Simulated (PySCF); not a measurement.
Gas-phase reaction: B + H₂BNH₂ + N → 2 HBNH

Energies from PySCF (xtb for GFN2), thermal terms from the rigid-rotor harmonic-oscillator model, ideal gas at 1 bar. † marks an energy on the PBE0/def2-TZVP geometry and frequencies; other levels use their own. MP2 freezes the core. 6-31G* has spherical d functions here. Open shells (unrestricted): B (multiplicity 2), N (multiplicity 4); the rest are closed-shell singlets. GFN2 has no spin-polarisation term. Spin-orbit splitting is ignored; it lowers the true energy and changes the entropy of B. B3LYP is the form with VWN-RPA correlation. H₂BNH₂, HBNH: computed as isolated molecules; such fragments, hydroxides, amides, oligomers or adducts are transient or little studied in the gas. MP2 isn't extrapolated to the basis-set limit.

```json
[
 {"level": "B3LYP/6-31G*", "ΔH°(298 K), kJ": "(withheld)"},
 {"level": "GFN2-xTB", "ΔH°(298 K), kJ": "-1495"},
 {"level": "MP2/def2-TZVPP†", "ΔH°(298 K), kJ": "-878"},
 {"level": "PBE/def2-SVP", "ΔH°(298 K), kJ": "(withheld)"},
 {"level": "PBE0/def2-SVP†", "ΔH°(298 K), kJ": "-874"}
]
```

**Question.** Fill in the missing entries.

**Answer.** 
- B3LYP/6-31G*, ΔH°(298 K), kJ: -849
- PBE/def2-SVP, ΔH°(298 K), kJ: -933
